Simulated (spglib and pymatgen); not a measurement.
## Li3Sn in Fm-3m

Space group Fm-3m (No. 225); a = b = c = 6.5437 Å, α = β = γ = 90.00°

```
atom  site  symmetry       x       y       z
----  ----  --------  ------  ------  ------
Li      8c      -43m  0.2500  0.2500  0.2500
Li      4b      m-3m  0.5000  0.5000  0.5000
Sn      4a      m-3m  0.0000  0.0000  0.0000
```

Problem. Generate every atomic position in the conventional cell.

Solution. 16 atoms, in fractional coordinates:

```tsv
atom	x	y	z
Li	0.2500	0.2500	0.2500
Li	0.2500	0.2500	0.7500
Li	0.2500	0.7500	0.2500
Li	0.2500	0.7500	0.7500
Li	0.7500	0.2500	0.2500
Li	0.7500	0.2500	0.7500
Li	0.7500	0.7500	0.2500
Li	0.7500	0.7500	0.7500
Li	0.0000	0.0000	0.5000
Li	0.0000	0.5000	0.0000
Li	0.5000	0.0000	0.0000
Li	0.5000	0.5000	0.5000
Sn	0.0000	0.0000	0.0000
Sn	0.0000	0.5000	0.5000
Sn	0.5000	0.0000	0.5000
Sn	0.5000	0.5000	0.0000
```

The structure is the DFT-relaxed one (GGA, GGA+U or r2SCAN) of Materials Project entry mp-1185265. By spglib and pymatgen, symprec 0.01 Å.
